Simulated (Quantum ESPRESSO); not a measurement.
Rb2LiBiCl6 (Fm-3m) under strain

```xyz
10
Lattice="0.0000 5.3141 5.3141 5.3141 0.0000 5.3141 5.3141 5.3141 0.0000" Properties=species:S:1:pos:R:3 pbc="T T T"
Rb     7.9711     7.9711     7.9711
Rb     2.6570     2.6570     2.6570
Li     5.3141     5.3141     5.3141
Bi     0.0000     0.0000     0.0000
Cl     2.7166     5.3141     5.3141
Cl     7.9116     5.3141     5.3141
Cl     5.3141     2.7166     5.3141
Cl     5.3141     7.9116     5.3141
Cl     5.3141     5.3141     2.7166
Cl     5.3141     5.3141     7.9116
```
The cell was made here from a computed Materials Project entry: atoms relaxed in the unchanged cell (PBE without dispersion, pw.x of a modified build of Quantum ESPRESSO, symmetry kept). The parent is Rb2LiBiCl6 in Fm-3m; whether this form has been observed was not checked. Stability against distortions was not tested.

The last row's change in full: strained by +2 % along the cube axis and by -1 % across it, atoms relaxed (PBE, pw.x of Quantum ESPRESSO); the other rows go along the same path.

Method: field gradients by PBE PAW (JTH datasets; density from pw.x of Quantum ESPRESSO, gradients reconstructed from it by a script), 25 Ha, k-mesh 4×4×4 through Γ. Values are those of the named site's first atom. Cores are frozen. Against all-electron runs on small test molecules, this scheme's |Vzz| missed by +6 % on Li, −3 to −9 % on Cl. Rb, Bi had no test against all-electron runs. Spin–orbit coupling is left out, a limit on Bi. Static lattice: thermal averaging is not included.

Unchanged cell: Vzz Rb (a.u.) = 0.000, Vzz Li (a.u.) = 0.000, Vzz Bi (a.u.) = 0.000, Vzz Cl1 (a.u.) = 1.048, Vzz Cl2 (a.u.) = 1.048.

Task: How do these values move along the path (axial strain (%): -2, +2)?

Result: 
```csv
axial strain (%),Vzz Rb (a.u.),Vzz Li (a.u.),Vzz Bi (a.u.),Vzz Cl1 (a.u.),Vzz Cl2 (a.u.)
-2,-0.004,-0.005,0.052,1.037,1.061
0,0.000,0.000,0.000,1.048,1.048
+2,0.008,0.005,-0.035,1.055,1.027
```

As single numbers, gradients under 0.02 a.u. lie near what cutoff and mesh leave (some 0.003 a.u. in our sweeps); these rows share cutoff and mesh counts, so their differences are steadier.
